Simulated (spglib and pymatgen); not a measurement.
Space group I4/mmm (No. 139); a = b = 4.152 Å, c = 29.354 Å, α = β = γ = 90.00°

| atom | site | symmetry | x | y | z |
|---|---|---|---|---|---|
| Na | 4e | 4mm | 0.0000 | 0.0000 | 0.1999 |
| Na | 4e | 4mm | 0.0000 | 0.0000 | 0.4032 |
| Na | 2a | 4/mmm | 0.0000 | 0.0000 | 0.0000 |
| Br | 4e | 4mm | 0.0000 | 0.0000 | 0.0988 |
| Br | 4e | 4mm | 0.0000 | 0.0000 | 0.3009 |
| Cl | 2b | 4/mmm | 0.0000 | 0.0000 | 0.5000 |

Question: Generate every atomic position in the conventional cell.

Answer: 20 atoms, in fractional coordinates:

| atom | x | y | z |
|---|---|---|---|
| Na | 0.0000 | 0.0000 | 0.1999 |
| Na | 0.0000 | 0.0000 | 0.8001 |
| Na | 0.5000 | 0.5000 | 0.3001 |
| Na | 0.5000 | 0.5000 | 0.6999 |
| Na | 0.0000 | 0.0000 | 0.4032 |
| Na | 0.0000 | 0.0000 | 0.5968 |
| Na | 0.5000 | 0.5000 | 0.0968 |
| Na | 0.5000 | 0.5000 | 0.9032 |
| Na | 0.0000 | 0.0000 | 0.0000 |
| Na | 0.5000 | 0.5000 | 0.5000 |
| Br | 0.0000 | 0.0000 | 0.0988 |
| Br | 0.0000 | 0.0000 | 0.9012 |
| Br | 0.5000 | 0.5000 | 0.4012 |
| Br | 0.5000 | 0.5000 | 0.5988 |
| Br | 0.0000 | 0.0000 | 0.3009 |
| Br | 0.0000 | 0.0000 | 0.6991 |
| Br | 0.5000 | 0.5000 | 0.1991 |
| Br | 0.5000 | 0.5000 | 0.8009 |
| Cl | 0.0000 | 0.0000 | 0.5000 |
| Cl | 0.5000 | 0.5000 | 0.0000 |

Structure: Materials Project mp-1221141, relaxed with DFT. Worked out with spglib and pymatgen to 0.01 Å.
